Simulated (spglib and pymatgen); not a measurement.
```cif
data_Br36Mn3Tb21
_chemical_formula_sum 'Tb21 Mn3 Br36'
_space_group_name_H-M_alt 'R-3 :H'
_space_group_IT_number 148
_space_group_name_Hall '-R 3'
_cell_length_a 14.65074
_cell_length_b 14.65074
_cell_length_c 10.26375
_cell_angle_alpha 90.000
_cell_angle_beta 90.000
_cell_angle_gamma 120.000
loop_
_atom_site_label
_atom_site_type_symbol
_atom_site_symmetry_multiplicity
_atom_site_Wyckoff_symbol
_atom_site_fract_x
_atom_site_fract_y
_atom_site_fract_z
_atom_site_occupancy
Tb1 Tb 3 a 0.00000 0.00000 0.00000 1
Tb2 Tb 18 f 0.11985 0.16358 0.35880 1
Mn1 Mn 3 b 0.00000 0.00000 0.50000 1
Br1 Br 18 f 0.02045 0.43309 0.15866 1
Br2 Br 18 f 0.17334 0.04718 0.16191 1
```

Question: Compute the powder pattern for Cu Kα radiation (λ = 1.54184 Å).

Answer: Simulated powder pattern, Cu Kα, λ = 1.54184 Å (kinematic, ideal powder, no thermal factors, no anomalous dispersion; the 30 strongest lines at most, above 1 %, up to 2θ = 90°):

```json
[
 {"2θ (°)": "11.09", "d (Å)": "7.980", "I/Imax (%)": "17", "hkl": "(1 0 -1 1)"},
 {"2θ (°)": "12.08", "d (Å)": "7.325", "I/Imax (%)": "41", "hkl": "(1 1 -2 0)"},
 {"2θ (°)": "16.43", "d (Å)": "5.396", "I/Imax (%)": "8.6", "hkl": "(0 2 -2 1)"},
 {"2θ (°)": "20.44", "d (Å)": "4.345", "I/Imax (%)": "8.7", "hkl": "(2 1 -3 1)+(3 -1 -2 1)"},
 {"2θ (°)": "22.28", "d (Å)": "3.990", "I/Imax (%)": "5.1", "hkl": "(2 0 -2 2)"},
 {"2θ (°)": "25.42", "d (Å)": "3.504", "I/Imax (%)": "6.0", "hkl": "(1 2 -3 2)+(3 -2 -1 2)"},
 {"2θ (°)": "26.78", "d (Å)": "3.329", "I/Imax (%)": "5.6", "hkl": "(4 -3 -1 1)+(1 3 -4 1)"},
 {"2θ (°)": "28.80", "d (Å)": "3.100", "I/Imax (%)": "10", "hkl": "(1 1 -2 3)+(2 -1 -1 3)"},
 {"2θ (°)": "30.81", "d (Å)": "2.902", "I/Imax (%)": "100", "hkl": "(4 -1 -3 2)+(3 1 -4 2)"},
 {"2θ (°)": "31.96", "d (Å)": "2.800", "I/Imax (%)": "5.8", "hkl": "(3 2 -5 1)+(5 -2 -3 1)"},
 {"2θ (°)": "33.20", "d (Å)": "2.698", "I/Imax (%)": "3.0", "hkl": "(0 4 -4 2)"},
 {"2θ (°)": "35.45", "d (Å)": "2.532", "I/Imax (%)": "9.8", "hkl": "(5 -3 -2 2)+(2 3 -5 2)"},
 {"2θ (°)": "35.70", "d (Å)": "2.515", "I/Imax (%)": "4.8", "hkl": "(1 0 -1 4)"},
 {"2θ (°)": "36.47", "d (Å)": "2.463", "I/Imax (%)": "4.4", "hkl": "(0 5 -5 1)"},
 {"2θ (°)": "38.56", "d (Å)": "2.335", "I/Imax (%)": "5.4", "hkl": "(2 4 -6 1)+(6 -4 -2 1)"},
 {"2θ (°)": "39.62", "d (Å)": "2.275", "I/Imax (%)": "4.4", "hkl": "(5 0 -5 2)"},
 {"2θ (°)": "41.57", "d (Å)": "2.172", "I/Imax (%)": "3.7", "hkl": "(6 -2 -4 2)+(4 2 -6 2)"},
 {"2θ (°)": "41.98", "d (Å)": "2.152", "I/Imax (%)": "3.2", "hkl": "(5 -1 -4 3)+(5 -4 -1 3)"},
 {"2θ (°)": "43.66", "d (Å)": "2.073", "I/Imax (%)": "35", "hkl": "(1 3 -4 4)+(4 -3 -1 4)"},
 {"2θ (°)": "44.60", "d (Å)": "2.032", "I/Imax (%)": "35", "hkl": "(5 2 -7 0)+(2 5 -7 0)"},
 {"2θ (°)": "53.57", "d (Å)": "1.711", "I/Imax (%)": "4.7", "hkl": "(0006)"},
 {"2θ (°)": "54.61", "d (Å)": "1.681", "I/Imax (%)": "2.9", "hkl": "(7 1 -8 0)+(1 7 -8 0)"},
 {"2θ (°)": "55.19", "d (Å)": "1.664", "I/Imax (%)": "17", "hkl": "(2 6 -8 2)+(8 -6 -2 2)"},
 {"2θ (°)": "64.18", "d (Å)": "1.451", "I/Imax (%)": "11", "hkl": "(8 -2 -6 4)+(6 2 -8 4)"},
 {"2θ (°)": "64.32", "d (Å)": "1.448", "I/Imax (%)": "3.1", "hkl": "(9 -6 -3 3)+(6 3 -9 3)"},
 {"2θ (°)": "72.19", "d (Å)": "1.309", "I/Imax (%)": "11", "hkl": "(5 2 -7 6)+(7 -5 -2 6)"},
 {"2θ (°)": "73.56", "d (Å)": "1.288", "I/Imax (%)": "13", "hkl": "(9 1 -10 2)+(11 -6 -5 2)"},
 {"2θ (°)": "79.52", "d (Å)": "1.205", "I/Imax (%)": "3.0", "hkl": "(4 -1 -3 8)+(3 1 -4 8)"},
 {"2θ (°)": "81.51", "d (Å)": "1.181", "I/Imax (%)": "9.1", "hkl": "(6 5 -11 4)+(10 -9 -1 4)"},
 {"2θ (°)": "82.18", "d (Å)": "1.173", "I/Imax (%)": "4.8", "hkl": "(3 9 -12 0)+(9 3 -12 0)"}
]
```

Coordinates from mp-1189771 of the Materials Project (computed, not measured). (spglib and pymatgen; tolerance 0.01 Å.)
